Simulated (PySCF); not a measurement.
Gas-phase reaction: GeH₂F₂ = GeH₂ + F₂

Energies from PySCF, thermal terms from the rigid-rotor harmonic-oscillator model, ideal gas at 1 bar. † marks an energy on the PBE0/def2-TZVP geometry and frequencies; other levels use their own. CCSD(T) freezes the core. 6-31G* has spherical d functions here. All species are closed-shell singlets. B3LYP is the form with VWN-RPA correlation. Ge: all electrons, no relativistic terms. GeH₂F₂, GeH₂: computed as isolated molecules; such fragments, hydroxides, amides, oligomers or adducts are transient or little studied in the gas. CCSD(T) isn't extrapolated to the basis-set limit; its ΔH°(298 K) is 793.2 kJ in def2-SVP and 819.1 kJ in def2-TZVPP. The harmonic model lacks anharmonicity and excited electronic states, which grow with temperature; levels with a mode under 35 cm⁻¹ are left out.

ΔH° and ΔS° at 298 K: B3LYP/6-31G* 756 kJ, 146 J/K; B3LYP/def2-TZVP† 788 kJ, 145 J/K; CCSD(T)/def2-TZVPP† 819 kJ, 145 J/K; HF/6-31G* 823 kJ, 147 J/K; M06-2X/def2-TZVP† 855 kJ, 145 J/K; PBE/def2-SVP 764 kJ, 145 J/K.

**Question.** With the heat capacities included, give log10 K (1 bar) at 500, 600, 1000, 1200, 2500 K from B3LYP/6-31G*, B3LYP/def2-TZVP†, CCSD(T)/def2-TZVPP†, HF/6-31G*, M06-2X/def2-TZVP†, PBE/def2-SVP.

**Answer.** 
```tsv
T (K)	B3LYP/6-31G*	B3LYP/def2-TZVP†	CCSD(T)/def2-TZVPP†	HF/6-31G*	M06-2X/def2-TZVP†	PBE/def2-SVP
500	-71.3	-74.7	-78.0	-78.3	-81.7	-72.2
600	-58.2	-61.0	-63.7	-64.0	-66.9	-58.9
1000	-31.9	-33.6	-35.3	-35.4	-37.2	-32.4
1200	-25.4	-26.8	-28.2	-28.2	-29.8	-25.8
2500	-8.5	-9.3	-9.9	-9.8	-10.7	-8.8
```
